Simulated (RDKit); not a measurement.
Input for RDKit: UFF on CH4BBrO (SMILES CB(O)Br).

```python
from rdkit import Chem
from rdkit.Chem import AllChem, rdDetermineBonds

blocks = [
'''8

C    -1.04811614    0.09995051   -0.02177454
B     0.50563965    0.02462524    0.00845124
O     1.16415815   -1.14848128    0.06006777
Br    1.56644719    1.68326945   -0.02969802
H    -1.39001009    0.61690851   -0.92209708
H    -1.50160532   -0.89140815    0.00805016
H    -1.42154344    0.68431952    0.82298791
H     2.12503000   -1.06918381    0.07401257
''',
]
mol = None
for b in blocks:
    f = Chem.MolFromXYZBlock(b)
    rdDetermineBonds.DetermineBonds(f, charge=0)
    mol = f if mol is None else Chem.CombineMols(mol, f)
Chem.SanitizeMol(mol)
print(Chem.MolToSmiles(Chem.RemoveHs(mol)))
ff = AllChem.UFFGetMoleculeForceField(mol, vdwThresh=100.0, ignoreInterfragInteractions=False)
e = ff.CalcEnergy()
print(f'UFF energy {e:.6f} kcal/mol')
```

Program output:

```
CB(O)Br
UFF energy 19.485438 kcal/mol
```

The run finished.

Cost: roughly 0.020 core-seconds.
